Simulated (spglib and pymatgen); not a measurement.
## Ti₃(Ni₁₀B₃)₂ in Fm-3m

Space group Fm-3m (No. 225); a = 10.4310 Å, b = 10.4310 Å, c = 10.4310 Å, α = 90.00°, β = 90.00°, γ = 90.00°

| atom | site | symmetry | x | y | z |
|---|---|---|---|---|---|
| Ti | 4a | m-3m | 0.0000 | 0.0000 | 0.0000 |
| Ti | 8c | -43m | 0.2500 | 0.2500 | 0.2500 |
| Ni | 32f | .3m | 0.3830 | 0.3830 | 0.3830 |
| Ni | 48h | m.m2 | 0.0000 | 0.1710 | 0.1710 |
| B | 24e | 4m.m | 0.0000 | 0.0000 | 0.2684 |

Q: How many optical modes are there at Γ, of which symmetry, and which show in IR and Raman spectra?

A: Point group m-3m, 29 atoms in the primitive cell, 87 modes. Γ = 3A1g + A2g + 4Eg + 4T1g + 6T2g + 2A2u + 2Eu + 9T1u + 4T2u. Acoustic: T1u. IR active: 8T1u. Raman active: 3A1g + 4Eg + 6T2g. Silent: A2g + 4T1g + 2A2u + 2Eu + 4T2u. (Labels as in phonopy's character tables, standard setting.)

Q: State what symmetry allows for the dielectric, piezoelectric and elastic tensors.

A: 
```
Item                                                                                   Result
------------------------  -------------------------------------------------------------------
Point group                                                                              m-3m
Centre of inversion                                                                       yes
Chiral (Sohncke) group                                                                     no
Spontaneous polarisation                                                            forbidden
Dielectric tensor                                       1 independent; non-zero ε11, ε22, ε33
Piezoelectric tensor                                                                 all zero
Elastic tensor            3 independent; non-zero C11, C12, C13, C22, C23, C33, C44, C55, C66
```

(Cartesian frame: a along x, b in the xy plane; Voigt indices.)

The structure is the DFT-relaxed one (GGA, GGA+U or r2SCAN) of Materials Project entry mp-1193912. Worked out with spglib and pymatgen to 0.01 Å.
